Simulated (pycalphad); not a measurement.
An equivalent pycalphad script:

```python
from pycalphad import Database, equilibrium, calculate, variables as v
import numpy as np
db = Database('COST507.tdb')
comps = ['ZR', 'SN', 'VA']
phases = ['BCC_A2', 'BCT_A5', 'HCP_A3', 'LIQUID', 'OMEGA', 'SN2ZR', 'SN3ZR5', 'SNZR4']
eq = equilibrium(db, comps, phases, {v.X('SN'): 0.098, v.T: np.arange(2000, 499, -75), v.P: 101325, v.N: 1}, output=['HM', 'SM'])
```

Source of the numbers: pycalphad with the COST 507 light-alloy database (1999); pressure 1 atm. The data set is of 1999 and partly superseded. Phase fractions are per mole of atoms. Kinetics are ignored, which matters at the lower temperatures.

Results at three of the temperatures:

```
T = 2000.00 K, P = 101325 Pa, N = 1 mol of atoms
G = -175377 J/mol, H = 68866 J/mol, S = 122.12 J/(mol K)  (SER reference)
chemical potentials (J/mol): Zr -146051, Sn -445296
phase             fraction      x(Zr)      x(Sn)
LIQUID              1.0000     0.9020     0.0980
```

```
T = 1550.00 K, P = 101325 Pa, N = 1 mol of atoms
G = -127105 J/mol, H = 29231 J/mol, S = 100.86 J/(mol K)  (SER reference)
chemical potentials (J/mol): Zr -103404, Sn -345256
phase             fraction      x(Zr)      x(Sn)
BCC_A2              0.9776     0.9043     0.0957
SNZR4               0.0224     0.8000     0.2000
```

```
T = 950.00 K, P = 101325 Pa, N = 1 mol of atoms
G = -75166 J/mol, H = -4111 J/mol, S = 74.79 J/(mol K)  (SER reference)
chemical potentials (J/mol): Zr -49850, Sn -308169
phase             fraction      x(Zr)      x(Sn)
HCP_A3              0.5414     0.9884     0.0116
SNZR4               0.4586     0.8000     0.2000
```

Changes of the phase set, refined by bisection:

```json
[
 {"T (°C)": "1676.6", "phases above": "liquid", "phases below": "bcc + liquid"},
 {"T (°C)": "1648.7", "phases above": "bcc + liquid", "phases below": "bcc"},
 {"T (°C)": "1285.1", "phases above": "bcc", "phases below": "bcc + SNZR4"},
 {"T (°C)": "980.8", "phases above": "bcc + SNZR4", "phases below": "hcp + SNZR4"}
]
```

Database names, with the compositions (at.%) that they take in these runs: SNZR4: Zr 80 Sn 20. BCC_A2 is bcc; HCP_A3 is hcp.
